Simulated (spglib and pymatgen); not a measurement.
**Li2HfO3 structure problem**

```cif
data_Hf4Li8O12
_chemical_formula_sum 'Li8 Hf4 O12'
_space_group_name_H-M_alt 'C2/m'
_space_group_IT_number 12
_space_group_name_Hall '-C 2y'
_cell_length_a 5.39899
_cell_length_b 9.31811
_cell_length_c 5.27993
_cell_angle_alpha 90.000
_cell_angle_beta 110.162
_cell_angle_gamma 90.000
loop_
_atom_site_label
_atom_site_type_symbol
_atom_site_symmetry_multiplicity
_atom_site_Wyckoff_symbol
_atom_site_fract_x
_atom_site_fract_y
_atom_site_fract_z
_atom_site_occupancy
Li1 Li 4 g 0.00000 0.15811 0.00000 1
Li2 Li 2 b 0.00000 0.50000 0.00000 1
Li3 Li 2 c 0.50000 0.50000 0.50000 1
Hf1 Hf 4 h 0.50000 0.16641 0.50000 1
O1 O 8 j 0.24507 0.32414 0.26852 1
O2 O 4 i 0.27633 0.00000 0.26433 1
```

### Question
Which lines does a powder of this crystal give with Cu Kα radiation (λ = 1.54184 Å)?

### Answer
Simulated powder pattern, Cu Kα, λ = 1.54184 Å (kinematic, ideal powder, no thermal factors, no anomalous dispersion; the 30 strongest lines at most, above 1 %, up to 2θ = 90°):

```tsv
2θ (°)	d (Å)	I/Imax (%)	hkl
17.90	4.956	100	(001)
19.05	4.659	22	(020)
19.94	4.452	40	(110)
22.44	3.962	29	(-1 1 1)
26.25	3.395	20	(021)
30.79	2.904	13	(111)
33.72	2.658	20	(-2 0 1)
33.85	2.648	40	(130)
35.42	2.534	12	(200)
35.44	2.533	23	(-1 3 1)
35.73	2.513	8.1	(-1 1 2)
36.25	2.478	11	(002)
39.01	2.309	5.9	(-2 2 1)
40.52	2.226	5.6	(220)
41.25	2.189	22	(-2 0 2)
41.26	2.188	5.5	(022)
41.45	2.178	43	(131)
42.90	2.108	5.4	(041)
45.40	1.998	17	(-1 3 2)
45.47	1.995	8.4	(201)
54.89	1.673	6.0	(-2 0 3)
55.13	1.666	12	(132)
59.35	1.557	16	(-3 3 1)+(023)
59.52	1.553	7.1	(060)
60.47	1.531	13	(-1 3 3)
60.60	1.528	6.7	(202)
62.45	1.487	7.6	(-3 3 2)
62.59	1.484	7.5	(330)
62.69	1.482	7.5	(061)
74.99	1.267	6.9	(-2 6 2)
```

Structure: Materials Project mp-756597, relaxed with DFT. By spglib and pymatgen, symprec 0.01 Å.
